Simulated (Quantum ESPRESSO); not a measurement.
pw.x input (Quantum ESPRESSO 7.5; PBEsol, PseudoDojo standard norm-conserving files, scalar-relativistic):

```
&CONTROL
  calculation = 'scf'
  pseudo_dir = './pseudo'
  outdir = './out'
  tprnfor = .true.
  tstress = .true.
/
&SYSTEM
  ibrav = 0
  nat = 5
  ntyp = 3
  ecutwfc = 102.0
  ecutrho = 408.0
  occupations = 'smearing'
  smearing = 'fd'
  degauss = 0.002
  nbnd = 36
/
&ELECTRONS
  conv_thr = 5e-10
/
ATOMIC_SPECIES
P 30.9738 P.upf
Sr 87.6200 Sr.upf
Cd 112.4140 Cd.upf
CELL_PARAMETERS angstrom
  4.359519970000   0.000000000000   0.000000000000
 -2.179759985000   3.775455043000   0.000000000000
  0.000000000000   0.000000000000   7.311530000000
ATOMIC_POSITIONS crystal
P   0.666666667000   0.333333333000   0.745670000000
P   0.333333333000   0.666666667000   0.254330000000
Sr   0.000000000000   0.000000000000   0.000000000000
Cd   0.333333333000   0.666666667000   0.634870000000
Cd   0.666666667000   0.333333333000   0.365130000000
K_POINTS automatic
9 9 4 0 0 0
```

End of the output:

```

[...]
     the Fermi energy is     9.6713 ev
!    total energy              =    -797.14126243 Ry
     estimated scf accuracy    <          2.8E-11 Ry
     smearing contrib. (-TS)   =      -0.00000000 Ry
     internal energy E=F+TS    =    -797.14126243 Ry
     The total energy is F=E-TS. E is the sum of the following terms:
     one-electron contribution =    -543.45877020 Ry
     hartree contribution      =     286.97275222 Ry
     xc contribution           =    -121.03383902 Ry
     ewald contribution        =    -419.62140543 Ry
     convergence has been achieved in  11 iterations
     Forces acting on atoms (cartesian axes, Ry/au):
     atom    1 type  1   force =     0.00000000    0.00000000   -0.00152068
     atom    2 type  1   force =    -0.00000000    0.00000000    0.00152068
     atom    3 type  2   force =     0.00000000   -0.00000000    0.00000000
     atom    4 type  3   force =     0.00000000    0.00000000   -0.00007233
     atom    5 type  3   force =     0.00000000    0.00000000    0.00007233
     Total force =     0.002153     Total SCF correction =     0.000064
     Computing stress (Cartesian axis) and pressure
          total   stress  (Ry/bohr**3)                   (kbar)     P=      -22.97
  -0.00015409  -0.00000000   0.00000000          -22.67       -0.00        0.00
  -0.00000000  -0.00015409   0.00000000           -0.00      -22.67        0.00
   0.00000000   0.00000000  -0.00016026            0.00        0.00      -23.57
```
In a gapped system the printed Fermi energy is only some level inside the gap.

Spin-orbit coupling is not included.

Geometry of the Materials Project entry, not relaxed at this level.
